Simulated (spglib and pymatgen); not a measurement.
# Sb$_{8}$Pd$_{3}$Au in R-3

Space group R-3, hexagonal axes (No. 148); a = b = 9.2758 Å, c = 11.4062 Å, α = β = 90.00°, γ = 120.00°

| atom | site | symmetry | x | y | z |
|---|---|---|---|---|---|
| Sb | 6c | 3. | 0.0000 | 0.0000 | 0.1256 |
| Sb | 18f | 1 | 0.0784 | 0.4099 | 0.0390 |
| Pd | 9d | -1 | 0.5000 | 0.5000 | 0.5000 |
| Au | 3b | -3. | 0.0000 | 0.0000 | 0.5000 |

Problem. Describe the stacking of atomic layers parallel to (012) and the surface mesh of an ideal cut.

Solution. Surface mesh 6.568 Å × 9.276 Å, angle 90.0°, area 60.92 Å². The stacking repeats (up to a lateral shift) every 4.650 Å. Layers (atoms within 0.1 Å grouped), per mesh:

```json
[
 {"layer": "1", "height (Å)": "0.00", "atoms": "Sb2 Pd Au", "gap to next (Å)": "1.17"},
 {"layer": "2", "height (Å)": "1.17", "atoms": "Sb2", "gap to next (Å)": "1.15"},
 {"layer": "3", "height (Å)": "2.33", "atoms": "Sb2 Pd2", "gap to next (Å)": "1.15"},
 {"layer": "4", "height (Å)": "3.48", "atoms": "Sb2", "gap to next (Å)": "1.17"}
]
```

Coordinates from mp-1219480 of the Materials Project (computed, not measured). Worked out with spglib and pymatgen to 0.01 Å.
